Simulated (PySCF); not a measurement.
Stepwise substitution at one centre (Al H-SiH3). Gas-phase values, no solvent. Strings in code marks are SMILES.

Level of theory: PBE-D3(BJ)/def2-TZVP // B3LYP-D3(BJ)/def2-TZVP in PySCF 2.14.0. All candidates: neutral, multiplicity 1. Excitations are Tamm–Dancoff values on a coarser integration grid. The basis has no diffuse functions, so Rydberg states are missing or too high.

```
Quantity              Result
-------------------  -------
T1 excitation (TDA)  2.78 eV
dipole moment         0.15 D
S1 excitation (TDA)  3.36 eV
```

Question: Which member has these values?
A) `[SiH3][Al]([SiH3])[SiH3]`
B) `[SiH3][AlH][SiH3]`
C) `[AlH2][SiH3]`

Answer: B, `[SiH3][AlH][SiH3]`. The others give `[AlH2][SiH3]`: 3.26 eV, 0.22 D, 3.91 eV; `[SiH3][Al]([SiH3])[SiH3]`: 2.64 eV, 0.09 D, 3.14 eV
